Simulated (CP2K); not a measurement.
# Input and output of a self-consistent single point for Na2PdF4 (P2_1/c, 14 atoms in the cell) (CP2K)

Computed with PBEsol, GPW, DZVP-MOLOPT-SR-GTH basis, GTH-PBE potentials (GTH_POTENTIALS) (CP2K 2026.2).

Input:

```
&GLOBAL
  PROJECT na2pdf4
  RUN_TYPE ENERGY_FORCE
  PRINT_LEVEL MEDIUM
&END GLOBAL
&FORCE_EVAL
  METHOD Quickstep
  STRESS_TENSOR ANALYTICAL
  &DFT
    BASIS_SET_FILE_NAME BASIS_MOLOPT
    POTENTIAL_FILE_NAME GTH_POTENTIALS
    &QS
      METHOD GPW
      EPS_DEFAULT 1E-10
    &END QS
    &MGRID
      CUTOFF 950
      REL_CUTOFF 50
      NGRIDS 5
    &END MGRID
    &SCF
      SCF_GUESS ATOMIC
      EPS_SCF 1E-7
      MAX_SCF 100
      ADDED_MOS 21
      &DIAGONALIZATION
        ALGORITHM STANDARD
      &END DIAGONALIZATION
      &MIXING
        METHOD BROYDEN_MIXING
        ALPHA 0.2
        NBUFFER 10
      &END MIXING
    &END SCF
    &KPOINTS
      SCHEME MACDONALD 5 3 2 0.1 0.1666666667 0
    &END KPOINTS
    &XC
      &XC_FUNCTIONAL
        &PBE
          PARAMETRIZATION PBESOL
        &END PBE
      &END XC_FUNCTIONAL
    &END XC
    &PRINT
      &MO
        EIGENVALUES T
        OCCUPATION_NUMBERS T
        NDIGITS 8
        FILENAME mo
        &EACH
          QS_SCF 0
        &END EACH
        ADD_LAST NUMERIC
      &END MO
      &MULLIKEN ON
      &END MULLIKEN
    &END PRINT
  &END DFT
  &SUBSYS
    &CELL
      ABC 3.41443300 5.63930900 10.03435712
      ALPHA_BETA_GAMMA 90.00000000 93.89229821 90.00000000
      PERIODIC XYZ
    &END CELL
    &COORD
      SCALED
      Na       0.28146000     0.95511000     0.34865000
      Na       0.71854000     0.04489000     0.65135000
      Na       0.71854000     0.45511000     0.15135000
      Na       0.28146000     0.54489000     0.84865000
      Pd       0.00000000     0.50000000     0.50000000
      Pd       0.00000000     0.00000000     0.00000000
      F        0.21628000     0.32083000     0.66215000
      F        0.78372000     0.67917000     0.33785000
      F        0.78372000     0.82083000     0.83785000
      F        0.21628000     0.17917000     0.16215000
      F        0.78579000     0.19217000     0.42599000
      F        0.21421000     0.80783000     0.57401000
      F        0.21421000     0.69217000     0.07401000
      F        0.78579000     0.30783000     0.92599000
    &END COORD
    &KIND Na
      BASIS_SET DZVP-MOLOPT-SR-GTH
      POTENTIAL GTH-PBE-q9
    &END KIND
    &KIND Pd
      BASIS_SET DZVP-MOLOPT-SR-GTH
      POTENTIAL GTH-PBE-q18
    &END KIND
    &KIND F
      BASIS_SET DZVP-MOLOPT-SR-GTH
      POTENTIAL GTH-PBE-q7
    &END KIND
  &END SUBSYS
  &PRINT
    &FORCES ON
    &END FORCES
    &STRESS_TENSOR ON
    &END STRESS_TENSOR
  &END PRINT
&END FORCE_EVAL
```

The program printed (abridged):

```
 GLOBAL| Method name                                                        CP2K
 GLOBAL| Project name                                                    na2pdf4
 GLOBAL| Run type                                                   ENERGY_FORCE

 CELL| Volume [angstrom^3]:                                           192.766315
 CELL| Vector a [angstrom]:       3.414     0.000     0.000   |a| =     3.414433
 CELL| Vector b [angstrom]:       0.000     5.639     0.000   |b| =     5.639309
 CELL| Vector c [angstrom]:      -0.681     0.000    10.011   |c| =    10.034357
 CELL| Angle (b,c), alpha [degree]:                                    90.000000
 CELL| Angle (a,c), beta  [degree]:                                    93.892298
 CELL| Angle (a,b), gamma [degree]:                                    90.000000
 CELL| Numerically orthorhombic:                                              NO
 CELL| Periodicity                                                           XYZ

 DFT| Spin restricted Kohn-Sham (RKS) calculation                            RKS
 DFT| Multiplicity                                                             1
 DFT| Number of spin states                                                    1
 DFT| Charge                                                                   0
 DFT| XC density smoothing                                                  NONE
 DFT| XC derivatives                                                          PW

 QS| Method:                                                                 GPW
 QS| Density plane wave grid type                        NON-SPHERICAL FULLSPACE
 QS| Number of grid levels:                                                    5
 QS| Density cutoff [a.u.]:                                                475.0
 QS| Multi grid cutoff [a.u.]: 1) grid level                               475.0
   [... lines left out ...]
 BRILLOUIN| Wavefunction type                                            COMPLEX
 BRILLOUIN| List of Kpoints [2 Pi/Bohr]                                       30
 BRILLOUIN| Number           Weight            X              Y              Z
 BRILLOUIN|     1           0.03333       -0.30000       -0.16667       -0.25000
 BRILLOUIN|     2           0.03333       -0.30000       -0.16667        0.25000
 BRILLOUIN|     3           0.03333       -0.30000        0.16667       -0.25000
   [... 27 lines left out ...]
 *******************************************************************************

 Extrapolation method: initial_guess

 Re-scaling the density matrix to get the right number of electrons
                  # Electrons              Trace(P)               Scaling factor
                          128               128.000                        1.000

 Number of electrons:                                                        128
 Number of occupied orbitals:                                                 64
 Number of molecular orbitals:                                                85

 Number of orbital functions:                                                190
 Number of independent orbital functions:                                    190
 SCF WAVEFUNCTION OPTIMIZATION

  Step     Update method      Time    Convergence         Total energy    Change
     1 NoMix/Diag. 0.20E+00      -     0.95114329      -638.8779794025 -6.39E+02
     2 Broy./Diag. 0.20E+00      -     0.28409637      -634.9681635350  3.91E+00
     3 Broy./Diag. 0.20E+00      -     0.14939403      -636.6417984014 -1.67E+00
     4 Broy./Diag. 0.20E+00      -     0.01436777      -638.4701999386 -1.83E+00
     5 Broy./Diag. 0.20E+00      -     0.02284742      -638.7118029774 -2.42E-01
     6 Broy./Diag. 0.20E+00      -     0.00204811      -638.8847757109 -1.73E-01
     7 Broy./Diag. 0.20E+00      -     0.00217411      -638.7995968950  8.52E-02
   [... 7 lines left out ...]
    15 Broy./Diag. 0.20E+00      -     0.00000166      -638.7757104689  2.25E-04
    16 Broy./Diag. 0.20E+00      -     0.00000082      -638.7757294986 -1.90E-05
    17 Broy./Diag. 0.20E+00      -     0.00000050      -638.7757419458 -1.24E-05
    18 Broy./Diag. 0.20E+00      -     0.00000021      -638.7757439343 -1.99E-06
    19 Broy./Diag. 0.20E+00      -     0.00000008      -638.7757438629  7.13E-08
  *** SCF run converged in    19 steps ***

  Electronic density on regular grids:       -127.9999999353        0.0000000647
  Core density on regular grids:              127.9999999978       -0.0000000022
  Total charge density on r-space grids:        0.0000000626
  Total charge density g-space grids:           0.0000000626

  Overlap energy of the core charge distribution:               0.00000000000006
  Self energy of the core charge distribution:              -1468.11746519011058
  Core Hamiltonian energy:                                    387.29115592764168
  Hartree energy:                                             532.10274847482970
  Exchange-correlation energy:                                -90.05218307529499

  Total energy:                                              -638.77574386293418

                     Mulliken Population Analysis

 #  Atom  Element  Kind  Atomic population                           Net charge
       1     Na       1          8.143222                              0.856778
       2     Na       1          8.143222                              0.856778
       3     Na       1          8.143222                              0.856778
       4     Na       1          8.143222                              0.856778
       5     Pd       2         17.519335                              0.480665
       6     Pd       2         17.519335                              0.480665
       7     F        3          7.555009                             -0.555009
       8     F        3          7.555009                             -0.555009
       9     F        3          7.555009                             -0.555009
      10     F        3          7.555009                             -0.555009
      11     F        3          7.542102                             -0.542102
      12     F        3          7.542102                             -0.542102
      13     F        3          7.542102                             -0.542102
      14     F        3          7.542102                             -0.542102
 # Total charge                            128.000000                  0.000000

   [... lines left out ...]
 FORCES|      5 -3.52380864E-10  3.72768875E-10 -2.43785212E-10   5.67943780E-10
 FORCES|      6  4.79153469E-10  3.80512473E-10  1.05812183E-10   6.20946058E-10
 FORCES|      7 -1.42763142E-03  4.33557642E-03 -6.69678572E-03   8.10446133E-03
 FORCES|      8  1.42763169E-03 -4.33557626E-03  6.69678600E-03   8.10446152E-03
 FORCES|      9  1.42763155E-03  4.33557686E-03  6.69678671E-03   8.10446240E-03
 FORCES|     10 -1.42763174E-03 -4.33557665E-03 -6.69678671E-03   8.10446232E-03
 FORCES|     11  1.75520981E-03  7.42866445E-03  4.01000737E-03   8.62241127E-03
 FORCES|     12 -1.75520979E-03 -7.42866504E-03 -4.01000771E-03   8.62241193E-03
 FORCES|     13 -1.75521052E-03  7.42866455E-03 -4.01000781E-03   8.62241170E-03
 FORCES|     14  1.75521024E-03 -7.42866500E-03  4.01000769E-03   8.62241198E-03
 FORCES| Sum     6.88311018E-12 -2.86090596E-12 -3.90956711E-12
 FORCES| Total atomic force                                       8.41704840E-12

 STRESS| Analytical stress tensor [bar]
 STRESS|                        x                   y                   z
 STRESS|      x       -2.42608902761E+02  -3.99661381934E-04  -1.08833613098E+04
 STRESS|      y       -3.99661381934E-04  -2.22714244415E+04   1.02781719709E-03
 STRESS|      z       -1.08833613098E+04   1.02781719709E-03  -1.70792244211E+04
 STRESS| 1/3 Trace                                            -1.31977525884E+04
```

The run converged in 19 iterations.

The starting cell comes from a database of computed structures (which also holds hypothetical and non-ambient phases and stackings), without a prior relaxation at this level. Its lattice was rescaled by a random factor within 2.5 % of one. Values carry the incompleteness of an atom-centred basis. The potentials were made for another functional than the one used.

Cost on one core of a shared machine: roughly 90 s.
